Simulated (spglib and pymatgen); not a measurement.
This cell was written in a non-standard basis with a shifted origin.

```xyz
14
Lattice="-3.3910 -2.2227 6.3549 -10.9429 5.2729 2.3879 7.4536 -2.6438 -9.0806" Properties=species:S:1:pos:R:3 pbc="T T T"
K     -0.7066    -1.2011     0.2579
K     -2.1219    -2.3158     3.1825
K     -4.3333     0.6170     0.9466
K     -9.4381     1.1391     4.8817
O     -9.2272     3.4961     1.2561
O     -3.7712     1.8359    -1.3449
O     -0.0606     0.2195    -5.5735
O     -6.6092     2.1429     0.8183
O     -1.1532     0.4827    -1.7827
O      5.4722    -2.3200    -6.7009
O      2.5440    -1.6178    -5.2942
O     -2.8662     1.1156    -4.0336
W     -5.7336    -0.5549     3.9407
W     -8.0378     2.3110     1.8876
```

### Question
Determine the space group and list the independent atoms.

### Answer
Monoclinic, point group 2/m, Pearson symbol mS28; the primitive cell holds 14 atoms. Sites, in one of the equivalent choices of origin:

Space group C2/m (No. 12); a = 12.380 Å, b = 6.101 Å, c = 7.538 Å, α = γ = 90.00°, β = 115.76°

```
atom  site  symmetry       x       y       z
----  ----  --------  ------  ------  ------
K       4i         m  0.0075  0.5000  0.2329
K       4i         m  0.1554  0.0000  0.7488
W       4i         m  0.1758  0.0000  0.2276
O       8j         1  0.1424  0.2391  0.0755
O       4i         m  0.0871  0.0000  0.3625
O       4i         m  0.3337  0.0000  0.3863
```

Structure: Materials Project mp-18780, relaxed with DFT. Worked out with spglib and pymatgen to 0.01 Å.
